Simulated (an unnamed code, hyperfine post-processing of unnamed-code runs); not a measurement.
# LiFeF4: paramagnetic NMR shifts

How far does Fe shift the 7Li and 19F resonances of LiFeF4 at 320 K?

Calculated with the unnamed code; DFT, PBEsol+U, plane-wave PAW, default files (PAW set soft_2), collinear spin, scalar-relativistic.

In doubt: where a d or f shell is part filled, a hybrid can land on a higher state (unnamed code), so the values of those runs are not to be relied on.

### Step 1. The starting structure

Symmetry: Cmcm, No. 63, orthorhombic system. Conventional cell: a = 5.977 Å, b = 8.273 Å, c = 6.314 Å, α = 90.00°, β = 90.00°, γ = 90.00°. Fe has 6 F at 1.85 to 2.05 Å nearest. Nearest to F lie 1 Li at 1.98 Å and 2 Fe at 2.05 Å. Nearest to F lie 1 Li at 1.83 Å and 1 Fe at 1.85 Å. Nearest to Li lie 4 F at 1.83 to 1.98 Å. Farther neighbours and most contacts between anions are not listed.

The cell is a computed entry of the Materials Project; it need not be the form that is stable at ambient conditions. The atoms were relaxed beforehand at this level of theory at fixed cell, with all moments parallel.

### Step 2. All moments parallel

The hyperfine field is read from the state with all Fe moments parallel, which stands for the saturated paramagnet. A Hubbard U holds the open shell closer to the ion than the plain functional does, which changes how much spin reaches the ligands.

Contents of input.yaml:

```yaml
crystal:
  lattice:
    - [2.988283, -4.136289, 0.0]
    - [2.988283, 4.136289, 0.0]
    - [0.0, 0.0, 6.313814]
  atoms:
    - { symbol: Fe, position: [0.0, 0.0, 0.5], spin: 5.0 }
    - { symbol: Fe, position: [0.0, 0.0, 0.0], spin: 5.0 }
    - { symbol: F, position: [0.76764057, 0.7992312692, 0.75] }
    - { symbol: F, position: [0.7992312692, 0.76764057, 0.25] }
    - { symbol: F, position: [0.2224958292, 0.7775041708, 0.9767731499] }
    - { symbol: F, position: [0.2224958292, 0.7775041708, 0.5232268501] }
    - { symbol: F, position: [0.7775041708, 0.2224958292, 0.4767731499] }
    - { symbol: F, position: [0.7775041708, 0.2224958292, 0.0232268501] }
    - { symbol: F, position: [0.2007687308, 0.23235943, 0.75] }
    - { symbol: F, position: [0.23235943, 0.2007687308, 0.25] }
    - { symbol: Li, position: [0.3608167971, 0.6391832029, 0.75] }
    - { symbol: Li, position: [0.6391832029, 0.3608167971, 0.25] }
magnetization:
  spin_polarized: true
kpoints:
  mp_grid: { grid: [5, 5, 4] }
scf:
  lower_state_search: "off"
  occupations: { method: fermi_dirac, width: 0.02 }
hamiltonian:
  xc: pbesol
  hubbard: [{ species: Fe, l: d, u_eff: 3 }]
output:
  efg: { contact_densities: true, quadrupole_moments_barn: { Li: -0.0401 } }
  forces: false
  write_density: true
  write_potential: true
  elf: true
  volumetric_format: npy
```

Launch:

```console
$ dft run input.yaml --threads 4 --pin off --max-ram 8192MiB --backend cpu --events-out ev --progress --plain --runs-dir out
```

Numbers of over 12 decimals in the logs are rounded to 6 here.

Log:

```text
[a pick of lines, long numbers rounded; other set-up, energy and force rows are left out]
Functional definition: PBEsol
Crystal: 12 atoms, lattice volume = 156.083 Å³
Basis set: ecut = 420 eV, 3077 PW (Γ)
Symmetry: 8 space group operations
Magnetic group: BNS 63.457 (UNI 555), of the structure as read, at distance tolerance 5.4e-5 Å
k-points: 27 of 100
Functional: x = pbesol(κ = 0.804, μ = 0.123457), c = pbesol(β = 0.046)
SCF iter   1: F=—  HF=-15749.530056 eV  |F-HF|=—  |Δ(HF+E_count)|=         —  Δρ=4.70e-1 (↑1.19e-1 ↓4.70e-1)  dr2=5.01e2  dr2_m=5.66e1  M=2.905 μB ∫|m|=2.969 μB  β_m=0.30  ethr=3.10e-3  ⟨swp⟩=6.1  Hψ=13427  notcnv=0  defer=25
preconditioner: auto → Kerker (q_TF=auto, 2.507 Å⁻¹)  [metal: Δε(μ)=0.004 eV  Ē_g=15.878 eV  σ=0.020 eV  W_gap=0.05  n_scr=40 (ndim 8)  ℏωp=25.6 eV  f_vac=0.135  D(μ)=24.07/eV (n_scr^D=376)]
SCF iter   2: F=—  HF=-15717.638698 eV  |F-HF|=—  |Δ(HF+E_count)|=    3.19e1  Δρ=1.32e-1 (↑7.49e-2 ↓1.32e-1)  dr2=3.20e1  dr2_m=3.84e0  M=10.000 μB ∫|m|=10.001 μB  β_m=1.00  ethr=3.10e-3  ⟨swp⟩=4.0  Hψ=10604  notcnv=0  defer=356
preconditioner: auto → Resta (q_TF=auto, 2.507 Å⁻¹)  ε∞=3.3  [insulator: Δε(μ)=1.952 eV  Ē_g=16.893 eV  σ=0.020 eV  W_gap=1.00  n_scr=40 (ndim 8)  ℏωp=25.6 eV  f_vac=0.109  D(μ)=0.00/eV (n_scr^D=0)  ε∞_Penn≈3.3]
SCF iter   3: F=—  HF=-15710.186352 eV  |F-HF|=—  |Δ(HF+E_count)|=    7.45e0  Δρ=5.44e-2 (↑4.89e-2 ↓5.44e-2)  dr2=1.07e1  dr2_m=4.38e-2  M=10.000 μB ∫|m|=10.007 μB  β_m=1.00  ethr=3.10e-3  ⟨swp⟩=3.6  Hψ=7559  notcnv=0  defer=459
SCF iter   4: F=—  HF=-15709.500379 eV  |F-HF|=—  |Δ(HF+E_count)|=   6.86e-1  Δρ=1.60e-2 (↑1.10e-2 ↓1.60e-2)  dr2=4.35e-1  dr2_m=9.85e-2  M=10.000 μB ∫|m|=10.006 μB  β_m=0.30  ethr=3.10e-3  ⟨swp⟩=3.5  Hψ=7542  notcnv=0  defer=480
SCF iter   5: F=—  HF=-15710.183548 eV  |F-HF|=—  |Δ(HF+E_count)|=   6.83e-1  Δρ=9.95e-3 (↑8.68e-3 ↓9.95e-3)  dr2=3.15e-1  dr2_m=3.21e-2  M=10.000 μB ∫|m|=10.010 μB  β_m=0.65  ethr=4.63e-4  ⟨swp⟩=2.2  Hψ=3870  notcnv=0  defer=480
SCF iter   6: F=—  HF=-15711.026816 eV  |F-HF|=—  |Δ(HF+E_count)|=   8.43e-1  Δρ=1.50e-2 (↑7.18e-3 ↓1.50e-2)  dr2=5.20e-1  dr2_m=3.58e-2  M=10.000 μB ∫|m|=10.018 μB  β_m=0.54  ethr=3.35e-4  ⟨swp⟩=3.0  Hψ=6362  notcnv=0  defer=480
SCF iter   7: F=—  HF=-15710.924081 eV  |F-HF|=—  |Δ(HF+E_count)|=   1.03e-1  Δρ=1.21e-3 (↑1.06e-3 ↓1.21e-3)  dr2=6.51e-3  dr2_m=8.44e-4  M=10.000 μB ∫|m|=10.026 μB  β_m=0.71  ethr=3.35e-4  ⟨swp⟩=2.7  Hψ=7079  notcnv=0  defer=480
SCF iter   8: F=—  HF=-15710.932650 eV  |F-HF|=—  |Δ(HF+E_count)|=   8.57e-3  Δρ=1.16e-3 (↑6.73e-4 ↓1.16e-3)  dr2=3.70e-3  dr2_m=2.06e-4  M=10.000 μB ∫|m|=10.027 μB  β_m=0.68  ethr=6.92e-6  ⟨swp⟩=2.3  Hψ=5694  notcnv=0  defer=480
SCF iter   9: F=—  HF=-15710.933084 eV  |F-HF|=—  |Δ(HF+E_count)|=   4.34e-4  Δρ=4.38e-4 (↑2.77e-4 ↓4.38e-4)  dr2=8.58e-4  dr2_m=5.90e-5  M=10.000 μB ∫|m|=10.028 μB  β_m=0.84  ethr=3.94e-6  ⟨swp⟩=2.1  Hψ=4918  notcnv=0  defer=480
SCF iter  10: F=—  HF=-15710.933845 eV  |F-HF|=—  |Δ(HF+E_count)|=   7.60e-4  Δρ=1.01e-4 (↑1.01e-4 ↓8.25e-5)  dr2=6.88e-5  dr2_m=8.02e-7  M=10.000 μB ∫|m|=10.028 μB  β_m=0.83  ethr=9.13e-7  ⟨swp⟩=2.1  Hψ=4659  notcnv=0  defer=480
SCF iter  11: F=—  HF=-15710.933900 eV  |F-HF|=—  |Δ(HF+E_count)|=   5.49e-5  Δρ=7.36e-5 (↑4.18e-5 ↓7.36e-5)  dr2=9.56e-6  dr2_m=2.01e-6  M=10.000 μB ∫|m|=10.028 μB  β_m=0.92  ethr=7.32e-8  ⟨swp⟩=2.0  Hψ=5110  notcnv=0  defer=480
SCF iter  12: F=—  HF=-15710.933907 eV  |F-HF|=—  |Δ(HF+E_count)|=   7.07e-6  Δρ=5.07e-5 (↑2.34e-5 ↓5.07e-5)  dr2=5.25e-6  dr2_m=5.16e-7  M=10.000 μB ∫|m|=10.028 μB  β_m=0.86  ethr=1.02e-8  ⟨swp⟩=2.1  Hψ=5345  notcnv=0  defer=480
iter 13 met the thresholds in force, and the SCF goes on: an eigenvalue changes by 0.70 meV, over its tolerance of 0.50 meV (output.eigenvalues, Limitations)
SCF iter  13: F=-15710.933907 eV  HF=-15710.933907 eV  |F-HF|=1.18e-7  |Δ(HF+E_count)|=   3.78e-7  Δρ=3.95e-6 (↑2.91e-6 ↓3.95e-6)  dr2=8.53e-8  dr2_m=4.30e-9  M=10.000 μB ∫|m|=10.028 μB  β_m=0.93  ethr=1.06e-10  ⟨swp⟩=9.5  Hψ=15063  notcnv=0
SCF iter  14: F=-15710.933907 eV  HF=-15710.933907 eV  |F-HF|=1.46e-8  |Δ(HF+E_count)|=   1.44e-7  Δρ=1.03e-6 (↑7.89e-7 ↓1.03e-6)  dr2=7.56e-9  dr2_m=1.79e-10  M=10.000 μB ∫|m|=10.028 μB  ethr=9.08e-11  ⟨swp⟩=2.0  Hψ=9649  notcnv=0
SCF 1 converged in 14 iterations: F = -15710.933907 eV  dr2 = 7.56e-9
SCF converged after 14 iterations
an eigenvalue changed by more than its tolerance at an iteration that met the thresholds in force, so the SCF went on 1 time: the last check found none over its tolerance
Magnetization: 10.0000 μB (52.0000 up, 42.0000 down)
Absolute magnetization: 10.0282 μB (∫|ρ↑−ρ↓|, with the PAW one-centre terms)
Per-site moments (μB) at R_I (Å): [(3.877668, 0.761659), (3.877668, 0.761659), (0.141212, 0.815817), (0.141212, 0.815817), (0.148825, 0.756059), (0.148825, 0.756059), (0.148825, 0.756059), (0.148825, 0.756059), (0.141212, 0.815817), (0.141212, 0.815817), (0.00312997, 0.756059), (0.00312997, 0.756059)]
Free energy (F): -15710.933907 eV
Fermi energy:    2.391886 eV
--- PAW observables at the nuclei: V_zz in 10²¹ V/m², potentials from the cell's mean, atoms counted from 1 ---
  atom   1  Fe V_zz =   -12.335743   η = 0.4293   by run symmetry: allowed
            electrostatic potential = -3194.083249 V   contact ρ = 100341.889322 e/Å³   contact ρ_s (e/Å³): all electrons -3.431630, valence +7.441265
  atom   2  Fe V_zz =   -12.335743   η = 0.4293   by run symmetry: allowed
            electrostatic potential = -3194.083249 V   contact ρ = 100341.889322 e/Å³   contact ρ_s (e/Å³): all electrons -3.431630, valence +7.441265
  atom   3  F  V_zz =    -8.565630   η = 0.3913   by run symmetry: allowed
            electrostatic potential = -733.162288 V   contact ρ = 3109.503265 e/Å³   contact ρ_s (e/Å³): all electrons +0.871748, valence +1.194439
  atom   4  F  V_zz =    -8.565630   η = 0.3913   by run symmetry: allowed
            electrostatic potential = -733.162288 V   contact ρ = 3109.503265 e/Å³   contact ρ_s (e/Å³): all electrons +0.871748, valence +1.194439
  atom   5  F  V_zz =    +7.445426   η = 0.0298   by run symmetry: allowed
            electrostatic potential = -734.040687 V   contact ρ = 3109.503463 e/Å³   contact ρ_s (e/Å³): all electrons +0.403581, valence +0.725151
  atom   6  F  V_zz =    +7.445426   η = 0.0298   by run symmetry: allowed
            electrostatic potential = -734.040687 V   contact ρ = 3109.503463 e/Å³   contact ρ_s (e/Å³): all electrons +0.403581, valence +0.725151
  atom   7  F  V_zz =    +7.445426   η = 0.0298   by run symmetry: allowed
            electrostatic potential = -734.040687 V   contact ρ = 3109.503463 e/Å³   contact ρ_s (e/Å³): all electrons +0.403581, valence +0.725151
  atom   8  F  V_zz =    +7.445426   η = 0.0298   by run symmetry: allowed
            electrostatic potential = -734.040687 V   contact ρ = 3109.503463 e/Å³   contact ρ_s (e/Å³): all electrons +0.403581, valence +0.725151
  atom   9  F  V_zz =    -8.565630   η = 0.3913   by run symmetry: allowed
            electrostatic potential = -733.162288 V   contact ρ = 3109.503265 e/Å³   contact ρ_s (e/Å³): all electrons +0.871748, valence +1.194439
  atom  10  F  V_zz =    -8.565630   η = 0.3913   by run symmetry: allowed
            electrostatic potential = -733.162288 V   contact ρ = 3109.503265 e/Å³   contact ρ_s (e/Å³): all electrons +0.871748, valence +1.194439
  atom  11  Li V_zz =    +0.014397   η = 0.5886   by run symmetry: allowed   C_q = -0.0140 MHz
            electrostatic potential = -165.837241 V   contact ρ = 92.962850 e/Å³   contact ρ_s (e/Å³): all electrons +0.027633, valence +0.027581
  atom  12  Li V_zz =    +0.014397   η = 0.5886   by run symmetry: allowed   C_q = -0.0140 MHz
            electrostatic potential = -165.837241 V   contact ρ = 92.962850 e/Å³   contact ρ_s (e/Å³): all electrons +0.027633, valence +0.027581
--- Band table (eV; the first three rows and the last of 54) ---
  k-point 0 ↑: bands = ["-89.1588", "-89.1578", "-55.3832", "-55.3809", "-55.3154", "-55.2983", "-55.0327", "-55.0315", "-39.9565", "-39.9561", "-20.5092", "-20.2022", "-20.0991", "-20.0137", "-19.4995", "-19.4967", "-19.2414", "-19.1571", "-5.3574", "-5.3569", "-5.2072", "-4.8070", "-4.7337", "-4.6989", "-4.3067", "-4.3010", "-4.1324", "-4.0568", "-3.1840", "-2.9533", "-2.6393", "-2.5208", "-2.3103", "-2.1281", "-1. [...]
  k-point 1 ↑: bands = ["-89.1586", "-89.1579", "-55.3829", "-55.3813", "-55.3129", "-55.3008", "-55.0326", "-55.0317", "-39.9564", "-39.9562", "-20.4680", "-20.2519", "-20.0870", "-20.0267", "-19.4965", "-19.4952", "-19.2280", "-19.1686", "-5.2604", "-5.2186", "-5.1201", "-4.7885", "-4.7061", "-4.6729", "-4.5348", "-4.3672", "-4.3354", "-4.2057", "-3.3728", "-2.7990", "-2.5340", "-2.2840", "-2.1863", "-2.0678", "-1. [...]
  k-point 2 ↑: bands = ["-89.1582", "-89.1582", "-55.3821", "-55.3821", "-55.3069", "-55.3069", "-55.0322", "-55.0322", "-39.9563", "-39.9563", "-20.3641", "-20.3641", "-20.0572", "-20.0572", "-19.4937", "-19.4937", "-19.1974", "-19.1974", "-4.9825", "-4.9825", "-4.9613", "-4.9613", "-4.7910", "-4.7910", "-4.5026", "-4.5026", "-4.4797", "-4.4797", "-3.2019", "-3.2019", "-2.1699", "-2.1699", "-1.9052", "-1.9052", "-1. [...]
  k-point 26 ↓: bands = ["-84.0778", "-84.0778", "-50.3851", "-50.3851", "-50.3111", "-50.3111", "-50.1289", "-50.1289", "-39.9490", "-39.9490", "-20.0518", "-20.0518", "-19.7377", "-19.7377", "-19.0637", "-19.0637", "-18.9735", "-18.9735", "-3.0387", "-3.0387", "-2.7504", "-2.7504", "-2.4942", "-2.4942", "-2.0594", "-2.0594", "-1.9168", "-1.9168", "-1.4037", "-1.4037", "-1.1294", "-1.1294", "-0.9729", "-0.9729", "-0 [...]
Occupation matrices written to <dir>
```

Run time: 33 s. Hardware: 4 threads of Arm Neoverse N1, shared host; peak memory 0.9 GiB; 2.1 min of CPU time.

The cell holds 10.00 μB on 2 Fe, so S = 2.50. The contact field is B = (2μ₀/3) μB ρ_s, 7.769 T for 1 e/Å³, and A_iso = γB/(2πS) sums over all ions. The valence part leaves out the polarisation of the shells that the files keep in the core (H has none; for Li and Na most or all inner electrons count as valence):

```tsv
site	atom	atoms in cell	links to Fe	field (T)	valence part (T)	A_iso (MHz)
Li	11	2	6 Fe through links of 125 to 133° (6)	0.215	0.214	1.42
F(1)	3	4	bonded to 2 Fe at 2.05 Å	6.77	9.28	109
F(2)	5	4	bonded to 1 Fe at 1.85 Å	3.14	5.63	50.3
```

Spin density in the bc plane of the conventional cell at fractional x = 0.000, with atoms of Fe and F and Li within 0.2 Å of it.

Values in units of 1e0 e/Å³, 9 rows by 16 columns, each cell a mean:
```
3.2 0.4 0.0 0.1 0.0 0.0 0.0 0.0 0.0 0.0 0.0 0.1 0.2 0.1 0.1 2.1
0.1 0.0 0.0 0.0 0.0 0.0 0.0 0.0 0.0 0.0 0.0 0.0 0.0 0.0 0.0 0.1
0.0 0.0 0.0 0.0 0.0 0.0 0.0 0.0 0.0 0.0 0.0 0.0 0.0 0.0 0.0 0.0
1.5 0.2 0.0 0.0 0.0 0.0 0.0 0.0 0.0 0.0 0.0 0.0 0.1 0.0 0.1 1.0
6.3 0.7 0.0 0.3 0.1 0.0 0.0 0.0 0.0 0.0 0.0 0.1 0.2 0.1 0.2 4.1
0.6 0.1 0.0 0.1 0.0 0.0 0.0 0.0 0.0 0.0 0.0 0.0 0.0 0.0 0.1 0.5
0.0 0.0 0.0 0.0 0.0 0.0 0.0 0.0 0.0 0.0 0.0 0.0 0.0 0.0 0.0 0.0
0.2 0.1 0.0 0.0 0.0 0.0 0.0 0.0 0.0 0.0 0.0 0.0 0.0 0.0 0.0 0.2
5.0 0.6 0.0 0.3 0.1 0.0 0.0 0.0 0.0 0.0 0.0 0.0 0.1 0.1 0.2 3.3
```
Columns run along b (8.3 Å), rows up along c (6.3 Å), edges of the conventional cell, whose origin can differ from the input's. Atoms in or near the plane, at fractional coordinates: Fe at (0.00, 0.50), Fe at (0.00, 0.00), F at (0.78, 0.98), F at (0.78, 0.52), F at (0.22, 0.48), F at (0.22, 0.02), Li at (0.64, 0.75), Li at (0.36, 0.25).

### Step 3. Spin flips

Above the ordering point the moments are not free: their couplings set the Weiss constant, which scales every shift. Reversing one ion measures these couplings, and shows at once how much of each shift that ion sends.

input.yaml, as its differences from that of step 2:

```diff
@@ -6,4 +6,4 @@
   atoms:
-    - { symbol: Fe, position: [0.0, 0.0, 0.5], spin: 5.0 }
-    - { symbol: Fe, position: [0.0, 0.0, 0.0], spin: 5.0 }
+    - { symbol: Fe, position: [0.0, 0.0, 0.5], spin: -3.9 }
+    - { symbol: Fe, position: [0.0, 0.0, 0.0], spin: 3.9 }
     - { symbol: F, position: [0.76764057, 0.7992312692, 0.75] }
@@ -31,5 +31 @@
   forces: false
-  write_density: true
-  write_potential: true
-  elf: true
-  volumetric_format: npy
```

Log:

```text
[a pick of lines, long numbers rounded; other set-up, energy and force rows are left out]
[...]
atom   1  Fe V_zz =   -12.078521   η = 0.4272   by run symmetry: allowed
[...]
atom   2  Fe V_zz =   -12.079220   η = 0.4271   by run symmetry: allowed
[...]
atom   3  F  V_zz =    -8.711116   η = 0.4533   by run symmetry: allowed
[...]
atom   4  F  V_zz =    -8.711116   η = 0.4533   by run symmetry: allowed
[...]
atom   5  F  V_zz =    +7.597254   η = 0.0326   by run symmetry: allowed
[...]
atom   6  F  V_zz =    +7.596517   η = 0.0329   by run symmetry: allowed
[...]
atom   7  F  V_zz =    +7.596517   η = 0.0329   by run symmetry: allowed
[...]
atom   8  F  V_zz =    +7.597254   η = 0.0326   by run symmetry: allowed
[...]
atom   9  F  V_zz =    -8.711116   η = 0.4533   by run symmetry: allowed
[...]
atom  10  F  V_zz =    -8.711116   η = 0.4533   by run symmetry: allowed
[...]
atom  11  Li V_zz =    +0.013765   η = 0.5145   by run symmetry: allowed   C_q = -0.0133 MHz
[...]
atom  12  Li V_zz =    +0.013765   η = 0.5145   by run symmetry: allowed   C_q = -0.0133 MHz
[...]
Occupation matrices written to <dir>
```

Wall time 30 s (4 threads); peak memory 0.93 GiB.

The parallel state has -15710.9339 eV at zero smearing. Each flip reverses one ion with all its periodic images. It gives an energy and, by half the change of the contact field, the share of that set of ions in each shift at 320 K (ppm; atoms of one site can get unlike shares):

```tsv
atom reversed	energy (eV)	change (meV)	Li	F(1)	F(2)
Fe1	-15710.9663	-32.4	526	16600	386 / 15000
```

In mean-field theory Θ = ΔE (S + 1) / (6 S k_B): Θ = -88 K. Couplings between an ion and its own images are missing, but in this cell they lie beyond the nearest magnetic neighbours. Θ = 0 is used for the shifts.

### Step 4. Other levels of theory

Spin transfer to the ligands hangs on how far the functional delocalises the open shell, so other levels show how much the fields depend on it.

Contact fields (T) with all moments parallel; times on 4 threads of Arm Neoverse N1, shared host. HSE06 ran on a 3×3×3 mesh, against 5×5×4 for the first row. Each level takes the cutoff that its files ask for.

```tsv
level	moment (μB)	time	Li	F(1)	F(2)
PBEsol +U Fe 3 eV	10.00	33 s	0.215	6.77	3.14
r2SCAN	10.00	45 s	0.197	8.46	4.65
PBEsol +U Fe 5.3 eV	10.00	23 s	0.194	6.28	2.95
HSE06 (in doubt)	10.00	80 s	0.156	7.37	4.13
```

### Step 5. Shifts at temperature

The shift is δ = B · g μB (S + 1) / (3 k_B (T − Θ)) with g = 2; at 320 K and Θ = 0 K one tesla gives 4898 ppm. The anisotropy is a sum over point dipoles on the Fe ions, scaled alike; on atoms bound to Fe, spin in their own p shell adds an anisotropy that this leaves out.

```tsv
site	nucleus	δ_iso (ppm)	with the calculated Θ	reduced anisotropy (ppm)	asymmetry
Li	7Li	1050	825	-879	0.43
F(1)	19F	33200	26000	-4990	0.60
F(2)	19F	15400	12100	6890	0.07
```

The reduced anisotropy is δ_zz − δ_iso, with zz the principal value farthest from δ_iso. The Weiss constant adds its own doubt: exchange couplings from semilocal functionals with a U can miss even their sign, and a Θ lower by 100 K would lower every shift by 24 %.

7Li MAS at 9.4 T (155.6 MHz), 20 kHz, 320 K; contact and dipolar shift alone, no orbital or quadrupolar part; lines under 1.5 % of the strongest are left out. NMR lines, with heights relative to the strongest:

```tsv
position (ppm)	label	intensity
22.9	Li -8	2.7
151.5	Li -7	8.3
280.1	Li -6	20
408.7	Li -5	36
537.2	Li -4	43
665.8	Li -3	40
794.4	Li -2	32
923.0	Li -1	49
1051.5	Li centre	53
1180.1	Li +1	74
1308.7	Li +2	100
1437.2	Li +3	83
1565.8	Li +4	41
1694.4	Li +5	15
1823.0	Li +6	4.1
```

### Step 6. A run that failed

One trial run was spoilt on purpose (a mesh with a zero or a mesh and a spacing).

input.yaml, as its differences from that of step 3:

```diff
@@ -6,4 +6,4 @@
   atoms:
-    - { symbol: Fe, position: [0.0, 0.0, 0.5], spin: -3.9 }
-    - { symbol: Fe, position: [0.0, 0.0, 0.0], spin: 3.9 }
+    - { symbol: Fe, position: [0.0, 0.0, 0.5], spin: 5.0 }
+    - { symbol: Fe, position: [0.0, 0.0, 0.0], spin: 5.0 }
     - { symbol: F, position: [0.76764057, 0.7992312692, 0.75] }
@@ -21,3 +21,3 @@
 kpoints:
-  mp_grid: { grid: [5, 5, 4] }
+  mp_grid: { grid: [5, 5, 4], kspacing: 0.3 }
 scf:
@@ -25,2 +25,3 @@
   occupations: { method: fermi_dirac, width: 0.02 }
+  max_iter: 75
 hamiltonian:
@@ -30,2 +31,2 @@
   efg: { contact_densities: true, quadrupole_moments_barn: { Li: -0.0401 } }
-  forces: false
+  forces: true
```

Log:

```text
Error: invalid value for `kpoints.mp_grid.kspacing`: mutually exclusive with `grid` — set one or the other
```

Wall time 0.18 s (4 threads); peak memory 0.086 GiB.

The program refused it. It gives no fields.

### Step 7. Outcome

| Item | Value |
| --- | --- |
| spin of Fe | 2.50 |
| Weiss constant, mean field (rough, not used) | -88 K |
| 7Li contact shift at 320 K, Θ = 0 K | 1050 ppm |
| 19F contact shift at 320 K, Θ = 0 K | 33200, 15400 ppm |

**Reading.** At 320 K the Fe moments shift 7Li on Li by 1050 ppm, 19F on F(1) by 33200 ppm and 19F on F(2) by 15400 ppm, scaled with a pure Curie law. No measured Weiss constant is at hand, and the one from single flips is too rough to scale with, so the shifts are given for a pure Curie law; each 30 K of Θ would move them by about 9 %. The calculated Θ of -88 K would multiply them by 0.78. Over the levels shown that keep the moment and carry no mark, the field at Li runs from 0.194 T (PBEsol +U Fe 5.3 eV) to 0.215 T (PBEsol +U Fe 3 eV). 1 further run of this session (trial settings, or flips that did not finish) is not shown. All this holds only well above the ordering temperature and the strongest exchange, neither of which is computed. The orbital (chemical) shift and the pseudocontact shift from g anisotropy are not included. For anions bound to the magnetic ion the point-dipole anisotropy lacks the spin in their own p orbitals, and their lines are broad and relax fast. On F(1) and F(2) total and valence fields differ by over a quarter of the total (by up to 0.80 times the total); that core part hangs on the functional and on the program's treatment of the cores, and where it exceeds the total neither size nor sign of the shift is settled. The dipole sum is for a spherical crystallite; bulk susceptibility, which broadens real lines, and quadrupolar couplings are left out.

[Logs are printed without paths, hosts, clocks, repeated set-up lines and the standing remarks that a program may print on its own settings, such as how far it seeks lower states.]

[Hosts, paths, dates, database ids (printed as entryN), source tags and the programs' standing remarks are cut or masked in the printed files.]
